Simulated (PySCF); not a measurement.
(Z)-1-bromo-1,2-difluoroprop-1-ene (C3H3BrF2), SMILES C/C(F)=C(\F)Br.

The structure is a stationary point at B3LYP-D3(BJ)/def2-SVP.

Method: SMD-PBE0/def2-SVP in PySCF.

Solvation free energies are E(SMD) − E(gas) at the gas-phase geometry, for 1 M in both phases. Bromine has the revised SMD18 radius of 2.60 Å. In vacuum the dipole moment is 1.63 D.

Computed solvation free energies in water, N,N-dimethylformamide, acetonitrile:
| solvent | ΔG(solv) (kcal/mol) | its non-electrostatic (CDS) part | dipole (D) |
|---|---|---|---|
| water | 0.5 | 3.2 | 2.23 |
| N,N-dimethylformamide | -2.8 | -0.2 | 2.22 |
| acetonitrile | -3.3 | -0.6 | 2.21 |
